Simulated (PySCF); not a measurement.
C$_{3}$H$_{7}$BCl$_{2}$ (SMILES CC(C)B(Cl)Cl), singlet, geometry from GFN2-xTB; CASSCF(4,6)/STO-3G in PySCF.

Here is a job for PySCF.
```python
from pyscf import gto, scf, mcscf
import numpy

mol = gto.M(
    atom='''
B     0.139374    0.031400    0.354105
Cl   -0.577274   -1.111559    1.413506
Cl    0.743418    1.489924    1.037876
C     0.276145   -0.238579   -1.216528
C    -0.171172    0.972867   -2.053228
C    -0.455140   -1.498295   -1.694827
H     1.345348   -0.382499   -1.427157
H     0.016466    0.788029   -3.108050
H    -1.235470    1.151393   -1.920172
H     0.368183    1.868102   -1.756217
H    -0.106917   -2.375651   -1.156336
H    -0.282301   -1.653250   -2.757171
H    -1.525615   -1.401279   -1.531404
''',
    basis='sto-3g',
    charge=0,
    spin=0,
    verbose=4,
)

mf = scf.RHF(mol)
mf.kernel()
mc = mcscf.CASSCF(mf, 6, 4)
mc.fix_spin_(ss=0.0)
mc.conv_tol = 1e-5
mc.kernel()
occ = numpy.linalg.eigvalsh(mc.fcisolver.make_rdm1(mc.ci, mc.ncas, mc.nelecas))[::-1]
ss = mc.fcisolver.spin_square(mc.ci, mc.ncas, mc.nelecas)[0]
print('natural occupations', occ.round(4), ' <S^2>', round(ss, 4))
```

Q: Write the output that PySCF gives for this input, abridged.

A: 
```
PySCF version 2.14.0

[INPUT] verbose = 4
[INPUT] num. atoms = 13
[INPUT] num. electrons = 64
[INPUT] charge = 0
[INPUT] spin (= nelec alpha-beta = 2S) = 0
[INPUT] symmetry False subgroup None
[INPUT] Mole.unit = angstrom
[INPUT] Symbol           X                Y                Z      unit          X                Y                Z       unit  Magmom
[INPUT]  1 B      0.139374000000   0.031400000000   0.354105000000 AA    0.263378688885   0.059337400311   0.669161469339 Bohr   0.0
[INPUT]  2 Cl    -0.577274000000  -1.111559000000   1.413506000000 AA   -1.090889758832  -2.100542081295   2.671139215429 Bohr   0.0
[INPUT]  3 Cl     0.743418000000   1.489924000000   1.037876000000 AA    1.404856416072   2.815548306416   1.961301391259 Bohr   0.0
[INPUT]  4 C      0.276145000000  -0.238579000000  -1.216528000000 AA    0.521838420668  -0.450848969073  -2.298904742865 Bohr   0.0
[INPUT]  5 C     -0.171172000000   0.972867000000  -2.053228000000 AA   -0.323468200194   1.838452185627  -3.880038591288 Bohr   0.0
[INPUT]  6 C     -0.455140000000  -1.498295000000  -1.694827000000 AA   -0.860089948335  -2.831367203805  -3.202758858518 Bohr   0.0
[INPUT]  7 H      1.345348000000  -0.382499000000  -1.427157000000 AA    2.542339262231  -0.722818352920  -2.696935866756 Bohr   0.0
[INPUT]  8 H      0.016466000000   0.788029000000  -3.108050000000 AA    0.031116230367   1.489158988215  -5.873363281454 Bohr   0.0
[INPUT]  9 H     -1.235470000000   1.151393000000  -1.920172000000 AA   -2.334699935116   2.175817431741  -3.628599192058 Bohr   0.0
[INPUT] 10 H      0.368183000000   1.868102000000  -1.756217000000 AA    0.695765033721   3.530201152752  -3.318769145305 Bohr   0.0
[INPUT] 11 H     -0.106917000000  -2.375651000000  -1.156336000000 AA   -0.202043848060  -4.489329757549  -2.185158347975 Bohr   0.0
[INPUT] 12 H     -0.282301000000  -1.653250000000  -2.757171000000 AA   -0.533471574691  -3.124189715437  -5.210298068593 Bohr   0.0
[INPUT] 13 H     -1.525615000000  -1.401279000000  -1.531404000000 AA   -2.882994521528  -2.648033534104  -2.893934146063 Bohr   0.0

nuclear repulsion = 338.619489440569
number of shells = 29
number of NR pGTOs = 135
number of NR cGTOs = 45
basis = sto-3g
ecp = {}

******** <class 'pyscf.scf.hf.RHF'> ********
method = RHF
initial guess = minao
damping factor = 0
level_shift factor = 0
DIIS = <class 'pyscf.scf.diis.CDIIS'>
diis_start_cycle = 1
diis_space = 8
diis_damp = 0
SCF conv_tol = 1e-09
SCF conv_tol_grad = None
SCF max_cycles = 50
direct_scf = True
direct_scf_tol = 1e-13
Set gradient conv threshold to 3.16228e-05
Initial guess from minao.
init E= -1050.30735078188
  HOMO = -0.312569245635104  LUMO = 0.119629150207653  gap/eV = 11.76072
cycle= 1 E= -1049.8511987231  delta_E= 0.456  |g|= 0.412  |ddm|=  4.2
  HOMO = -0.385255752515889  LUMO = 0.120842561333253  gap/eV = 13.77164
cycle= 2 E= -1049.92515276614  delta_E= -0.074  |g|= 0.122  |ddm|= 0.925
  HOMO = -0.382059156195384  LUMO = 0.209206743857933  gap/eV = 16.08916
cycle= 3 E= -1049.93109375343  delta_E= -0.00594  |g|= 0.0286  |ddm|= 0.221
  HOMO = -0.38922987457654  LUMO = 0.201384591878623  gap/eV = 16.07144
cycle= 4 E= -1049.93157044579  delta_E= -0.000477  |g|= 0.00282  |ddm|= 0.0797
  HOMO = -0.388979517621395  LUMO = 0.201257060160218  gap/eV = 16.06116
cycle= 5 E= -1049.93157696963  delta_E= -6.52e-06  |g|= 0.000856  |ddm|= 0.00822
  HOMO = -0.389109966025703  LUMO = 0.201314269757988  gap/eV = 16.06626
cycle= 6 E= -1049.93157757819  delta_E= -6.09e-07  |g|= 0.000217  |ddm|= 0.00269
  HOMO = -0.389115197688417  LUMO = 0.201327788142406  gap/eV = 16.06677
cycle= 7 E= -1049.93157761801  delta_E= -3.98e-08  |g|= 3.7e-05  |ddm|= 0.000709
  HOMO = -0.389112723897255  LUMO = 0.201323711834982  gap/eV = 16.06659
cycle= 8 E= -1049.93157761928  delta_E= -1.27e-09  |g|= 5.73e-06  |ddm|= 0.000126
  HOMO = -0.389111474998028  LUMO = 0.201325338635273  gap/eV = 16.06660
cycle= 9 E= -1049.9315776193  delta_E= -2.11e-11  |g|= 1.15e-06  |ddm|= 1.44e-05
  HOMO = -0.389111515377021  LUMO = 0.201325426612935  gap/eV = 16.06661
Extra cycle  E= -1049.9315776193  delta_E= -1.36e-12  |g|= 3.63e-07  |ddm|= 2.08e-06
converged SCF energy = -1049.9315776193

******** <class 'pyscf.mcscf.mc1step.CASSCF'> ********
CAS (2e+2e, 6o), ncore = 30, nvir = 9
max_cycle_macro = 50
max_cycle_micro = 4
conv_tol = 1e-05
conv_tol_grad = None
orbital rotation max_stepsize = 0.02
orbital rotation threshold for CI restart = 0.01
augmented hessian ah_max_cycle = 30
augmented hessian ah_conv_tol = 1e-12
augmented hessian ah_linear dependence = 1e-14
augmented hessian ah_level shift = 1e-08
augmented hessian ah_start_tol = 2.5
augmented hessian ah_start_cycle = 3
augmented hessian ah_grad_trust_region = 3
kf_trust_region = 3
kf_interval = 4
ci_response_space = 4
ci_grad_trust_region = 3
with_dep4 0
natorb = False
canonicalization = True
sorting_mo_energy = False
ao2mo_level = 2
internal_rotation = False
******** <class 'pyscf.fci.addons.SpinPenaltyFCISolver'> ********
max. cycles = 50
conv_tol = 1e-08
davidson only = True
linear dependence = 1e-12
level shift = 0.001
max iter space = 12
nroots = 1
pspace_size = 400
spin = None
CASCI E = -1049.93286535857  S^2 = 0.0000000
Set conv_tol_grad to 0.00316228
macro iter   1 ( 21 JK    4 micro), CASSCF E = -1049.93459706060  dE = -1.73170203e-03  S^2 = 0.0000000
               |grad[o]|=0.00249  |grad[c]|=0.0386  |ddm|=0.0292  |maxRot[o]|=0.258
macro iter   2 ( 21 JK    4 micro), CASSCF E = -1049.94307339001  dE = -8.47632941e-03  S^2 = 0.0000000
               |grad[o]|=0.00419  |grad[c]|=0.0525  |ddm|=0.0263  |maxRot[o]|= 0.28
macro iter   3 ( 21 JK    4 micro), CASSCF E = -1049.94861265171  dE = -5.53926170e-03  S^2 = 0.0000000
               |grad[o]|=0.00914  |grad[c]|=0.0778  |ddm|=0.0364  |maxRot[o]|=0.251
macro iter   4 ( 21 JK    4 micro), CASSCF E = -1049.95132162241  dE = -2.70897070e-03  S^2 = 0.0000000
               |grad[o]|=0.0119  |grad[c]|=0.031  |ddm|=0.00874  |maxRot[o]|=0.124
macro iter   5 ( 21 JK    4 micro), CASSCF E = -1049.95386802651  dE = -2.54640410e-03  S^2 = 0.0000000
               |grad[o]|=0.0082  |grad[c]|=0.0201  |ddm|=0.00428  |maxRot[o]|=0.139
macro iter   6 ( 21 JK    4 micro), CASSCF E = -1049.95476526254  dE = -8.97236025e-04  S^2 = 0.0000000
               |grad[o]|=0.00713  |grad[c]|=0.0229  |ddm|=0.00591  |maxRot[o]|=0.0516
macro iter   7 ( 21 JK    4 micro), CASSCF E = -1049.95526308935  dE = -4.97826814e-04  S^2 = 0.0000000
               |grad[o]|=0.00566  |grad[c]|=0.0163  |ddm|=0.00425  |maxRot[o]|=0.0434
macro iter   8 ( 21 JK    4 micro), CASSCF E = -1049.95543386651  dE = -1.70777158e-04  S^2 = 0.0000000
               |grad[o]|=0.00499  |grad[c]|=0.0125  |ddm|=0.00359  |maxRot[o]|=0.0308
macro iter   9 ( 21 JK    4 micro), CASSCF E = -1049.95548727324  dE = -5.34067285e-05  S^2 = 0.0000000
               |grad[o]|=0.00478  |grad[c]|=0.0101  |ddm|=0.00342  |maxRot[o]|=0.0139
macro iter  10 ( 21 JK    4 micro), CASSCF E = -1049.95547819641  dE =  9.07682738e-06  S^2 = 0.0000000
               |grad[o]|=0.00469  |grad[c]|=0.00917  |ddm|=0.00307  |maxRot[o]|=0.00521
macro iter  11 ( 14 JK    3 micro), CASSCF E = -1049.95597833287  dE = -5.00136461e-04  S^2 = 0.0000000
               |grad[o]|=0.00471  |grad[c]|=0.00204  |ddm|=0.00117  |maxRot[o]|=0.036
macro iter  12 (  9 JK    2 micro), CASSCF E = -1049.95637818253  dE = -3.99849663e-04  S^2 = 0.0000000
               |grad[o]|=0.00364  |grad[c]|=0.00248  |ddm|=0.000736  |maxRot[o]|=0.0396
macro iter  13 ( 20 JK    4 micro), CASSCF E = -1049.95645900789  dE = -8.08253553e-05  S^2 = 0.0000000
               |grad[o]|=0.00251  |grad[c]|=0.00523  |ddm|=0.000752  |maxRot[o]|=0.0148
macro iter  14 ( 11 JK    3 micro), CASSCF E = -1049.95670683817  dE = -2.47830281e-04  S^2 = 0.0000000
               |grad[o]|=0.00228  |grad[c]|=0.00411  |ddm|=0.000778  |maxRot[o]|=0.0516
macro iter  15 (  3 JK    1 micro), CASSCF E = -1049.95672622844  dE = -1.93902645e-05  S^2 = 0.0000000
               |grad[o]|=0.000597  |grad[c]|=0.00142  |ddm|=0.000224  |maxRot[o]|=0.0185
macro iter  16 (  1 JK    1 micro), CASSCF E = -1049.95672622852  dE = -8.29913915e-11  S^2 = 0.0000000
               |grad[o]|=0.000148  |grad[c]|=1.16e-05  |ddm|=4.12e-06  |maxRot[o]|=    0
1-step CASSCF converged in  16 macro (268 JK  54 micro) steps
CASSCF canonicalization
Density matrix diagonal elements [1.98650092 1.98139812 0.00269254 0.01124046 0.00586017 0.01230779]
CASSCF energy = -1049.95672622852
CASCI E = -1049.95672622852  E(CI) = -4.73215879071813  S^2 = 0.0000000
natural occupations [1.9867e+00 1.9814e+00 1.6000e-02 1.2400e-02 2.7000e-03 9.0000e-04]  <S^2> 0.0
```
